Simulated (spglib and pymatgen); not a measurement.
## Zr(CoGe)6 in P6/mmm

```cif
data_Co6Ge6Zr
_chemical_formula_sum 'Zr1 Co6 Ge6'
_space_group_name_H-M_alt 'P6/mmm'
_space_group_IT_number 191
_space_group_name_Hall '-P 6 2'
_cell_length_a 5.02304
_cell_length_b 5.02304
_cell_length_c 7.67525
_cell_angle_alpha 90.000
_cell_angle_beta 90.000
_cell_angle_gamma 120.000
loop_
_atom_site_label
_atom_site_type_symbol
_atom_site_symmetry_multiplicity
_atom_site_Wyckoff_symbol
_atom_site_fract_x
_atom_site_fract_y
_atom_site_fract_z
_atom_site_occupancy
Zr1 Zr 1 a 0.00000 0.00000 0.00000 1
Co1 Co 6 i 0.50000 0.50000 0.25019 1
Ge1 Ge 2 d 0.33333 0.66667 0.50000 1
Ge2 Ge 2 e 0.00000 0.00000 0.34010 1
Ge3 Ge 2 c 0.33333 0.66667 0.00000 1
```

Problem. What layers does a cut along (110) meet, and what is the surface unit cell?

Solution. Surface mesh 7.675 Å × 8.700 Å, angle 90.0°, area 66.78 Å². The stacking repeats (up to a lateral shift) every 2.512 Å. Layers (atoms within 0.1 Å grouped), per mesh:

```json
[
 {"layer": "1", "height (Å)": "0.00", "atoms": "Ge6 Zr Co2", "gap to next (Å)": "1.26"},
 {"layer": "2", "height (Å)": "1.26", "atoms": "Co4", "gap to next (Å)": "1.26"}
]
```

The structure is the DFT-relaxed one (GGA, GGA+U or r2SCAN) of Materials Project entry mp-10359. By spglib and pymatgen, symprec 0.01 Å.
